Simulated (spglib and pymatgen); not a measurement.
# Y5Sn3 in P6₃/mcm

Space group P6₃/mcm (No. 193); a = 8.955 Å, b = 8.955 Å, c = 6.599 Å, α = 90.00°, β = 90.00°, γ = 120.00°

| atom | site | symmetry | x | y | z |
|---|---|---|---|---|---|
| Y | 6g | m2m | 0.2398 | 0.2398 | 0.7500 |
| Y | 4d | 3.2 | 0.3333 | 0.6667 | 0.0000 |
| Sn | 6g | m2m | 0.3943 | 0.3943 | 0.2500 |

In the conventional cell, repeated periodically, the Y atom at (0.2398, 0.2398, 0.7500) of the first cell is removed; no atom relaxes.

**Question.** What space group results, and how do the sites split?

**Answer.** Orthorhombic, point group mm2 (order 4, from 24), Pearson symbol oS30. Sites in one of the equivalent settings:

Space group Amm2 (No. 38); a = 6.5987 Å, b = 15.5111 Å, c = 8.9553 Å, α = β = γ = 90.00°

```csv
atom,site,symmetry,x,y,z
Y,2a,mm2,0.0000,0.0000,0.7602
Y,4e,m..,0.5000,0.3801,0.3801
Y,4d,m..,0.0000,0.1199,0.1199
Y,8f,1,0.2500,0.3333,0.0000
Sn,2b,mm2,0.5000,0.5000,0.1057
Sn,2a,mm2,0.0000,0.0000,0.3943
Sn,4d,m..,0.0000,0.3028,0.3028
Sn,4e,m..,0.5000,0.1972,0.1972
```

Coordinates from mp-567412 of the Materials Project (computed, not measured). By spglib and pymatgen, symprec 0.01 Å.
